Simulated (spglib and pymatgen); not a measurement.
```
As2S3
1.0
    4.47179     0.00000     0.00000
    0.00000    10.04219     0.00000
   -4.37016     0.00000    11.38930
As S
8 12
Direct
  0.36224   0.17996   0.51689
  0.63776   0.82004   0.48311
  0.63776   0.67996   0.98311
  0.36224   0.32004   0.01689
  0.08004   0.30731   0.73364
  0.91996   0.69269   0.26636
  0.91996   0.80731   0.76636
  0.08004   0.19269   0.23364
  0.94449   0.21178   0.87945
  0.05551   0.78822   0.12055
  0.05551   0.71178   0.62055
  0.94449   0.28822   0.37945
  0.15696   0.11144   0.65405
  0.84304   0.88856   0.34595
  0.84304   0.61144   0.84595
  0.15696   0.38856   0.15405
  0.60251   0.12901   0.10008
  0.39749   0.87099   0.89992
  0.39749   0.62901   0.39992
  0.60251   0.37099   0.60008
```

Task: Give the reciprocal lattice vectors (with 2π) and the volume of the Brillouin zone.

Result: rows in 1/Å:
```
1.4051  0.0000  0.5391
0.0000  0.6257  0.0000
0.0000  0.0000  0.5517
```

Zone volume 0.4850 Å⁻³.

Task: How many irreducible k-points remain of a Γ-centred 8×4×4 mesh, with time reversal?

Result: 54 of 128.

Structure: Materials Project mp-641, relaxed with DFT. Analysis: spglib and pymatgen, 0.01 Å.
